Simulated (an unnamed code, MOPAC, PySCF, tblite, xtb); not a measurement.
Energy landscape of H3N (cation, charge +1), doublet: map of symmetric stretch and umbrella angle. Scanned: N-H bond length and angle between the N-H bonds and the threefold axis (90 = planar).

Computed with: GFN2-xTB, 300 K electronic temperature (tblite); UHF/def2-SVP (PySCF); FCI/def2-SVP = full CI/def2-SVP, frozen core run with the unnamed code; UHF/def2-SVP (unnamed code); MP2/def2-SVP = MP2 on UHF/def2-SVP, frozen core (unnamed code); CCSD/def2-SVP = CCSD on UHF/def2-SVP, frozen core (unnamed code); CCSD(T)/def2-SVP = unnamed code with CCSD(T) on UHF/def2-SVP, frozen core; CASSCF(7,7)/def2-SVP (unnamed code); MRCISD+Q/def2-SVP = unnamed code with FIC MRCISD+Q on CASSCF(7,7)/def2-SVP, frozen core; NEVPT2/def2-SVP = SC NEVPT2 on CASSCF(7,7)/def2-SVP, frozen core run with the unnamed code; NEVPT4(SD)/def2-SVP = unnamed code with FIC NEVPT4(SD) on CASSCF(7,7)/def2-SVP, frozen core; CCSDT/def2-SVP = CCSDT on UHF/def2-SVP, frozen core in the unnamed code; CCSDT(Q)/def2-SVP = unnamed code with CCSDT(Q) on UHF/def2-SVP, frozen core; UKS-PBE0/def2-SVP = unrestricted PBE0/def2-SVP in the unnamed code; UKS-B3LYP/def2-SVP = unnamed code with unrestricted B3LYP/def2-SVP; UKS-PBE/def2-SVP = unnamed code with unrestricted PBE/def2-SVP; PM6, unrestricted, heats of formation (MOPAC); AM1, unrestricted, heats of formation (MOPAC); GFN1-xTB (xtb); UKS-B3LYP/6-31G* = unrestricted B3LYP/6-31G*, spherical d in PySCF; UMP2/6-31G* = unrestricted MP2 (frozen core)/6-31G*, spherical d (PySCF); UKS-M06-2X/6-31G* = PySCF 2.14.0 with unrestricted M06-2X/6-31G*, spherical d; UHF/6-31G* = unrestricted Hartree-Fock/6-31G*, spherical d run with PySCF 2.14.0.

Energies in kcal/mol at chosen points (x: N-H bond length (Å); y: angle between the N-H bonds and the threefold axis (90 = planar) (°)), relative to x = 1.03, y = 90:

| method | (1.09, 101.42) | (0.93, 118.62) | (0.90, 90) | (0.98, 101.42) | (0.98, 126.74) | (0.90, 98.17) | (0.90, 105.80) |
|---|---|---|---|---|---|---|---|
| GFN2-xTB | 6.6 | 43.0 | 29.9 | 6.4 | 50.6 | 31.7 | 37.1 |
| UHF | 10.1 | 51.8 | 28.9 | 6.2 | 70.6 | 31.0 | 37.8 |
| FCI/def2-SVP | 7.4 | 54.3 | 34.4 | 8.3 | 68.4 | 36.5 | 43.1 |
| UHF/def2-SVP | 10.2 | 51.8 | 28.9 | 6.2 | 70.6 | 31.0 | 37.8 |
| MP2/def2-SVP | 8.0 | 53.1 | 33.0 | 7.7 | 67.9 | 35.1 | 41.7 |
| CCSD/def2-SVP | 7.6 | 54.2 | 34.0 | 8.1 | 68.7 | 36.1 | 42.8 |
| CCSD(T)/def2-SVP | 7.5 | 54.3 | 34.3 | 8.2 | 68.5 | 36.4 | 43.1 |
| CASSCF(7,7)/def2-SVP | 6.1 | 54.9 | 36.5 | 8.9 | 68.0 | 38.4 | 44.8 |
| MRCISD+Q/def2-SVP | 7.4 | 54.3 | 34.3 | 8.2 | 68.4 | 36.4 | 43.1 |
| NEVPT2/def2-SVP | 7.2 | 55.0 | 35.1 | 8.7 | 68.7 | 37.2 | 44.0 |
| NEVPT4(SD)/def2-SVP | 7.4 | 54.3 | 34.4 | 8.3 | 68.4 | 36.5 | 43.2 |
| CCSDT/def2-SVP | 7.4 | 54.3 | 34.3 | 8.3 | 68.5 | 36.4 | 43.1 |
| CCSDT(Q)/def2-SVP | 7.4 | 54.3 | 34.4 | 8.3 | 68.4 | 36.5 | 43.1 |
| UKS-PBE0/def2-SVP | 7.5 | 53.8 | 33.9 | 8.2 | 67.9 | 36.1 | 42.7 |
| UKS-B3LYP/def2-SVP | 7.0 | 54.7 | 34.5 | 8.6 | 68.6 | 36.7 | 43.5 |
| UKS-PBE/def2-SVP | 5.8 | 55.5 | 37.0 | 9.4 | 67.5 | 39.2 | 45.8 |
| PM6 | 8.5 | 44.4 | 11.8 | 4.6 | 69.1 | 14.0 | 21.4 |
| AM1 | 11.3 | 52.2 | 19.1 | 4.7 | 76.9 | 21.6 | 29.8 |
| GFN1-xTB | 8.2 | 41.7 | 26.5 | 5.3 | 52.5 | 28.4 | 34.0 |
| UKS-B3LYP/6-31G* | 8.1 | 55.3 | 32.3 | 8.0 | 72.7 | 34.5 | 41.6 |
| UMP2/6-31G* | 8.6 | 55.7 | 31.6 | 7.6 | 74.4 | 33.9 | 41.1 |
| UKS-M06-2X/6-31G* | 8.1 | 53.5 | 31.9 | 7.4 | 70.7 | 34.0 | 40.6 |
| UHF/6-31G* | 11.4 | 52.2 | 25.9 | 5.4 | 74.8 | 28.1 | 35.3 |
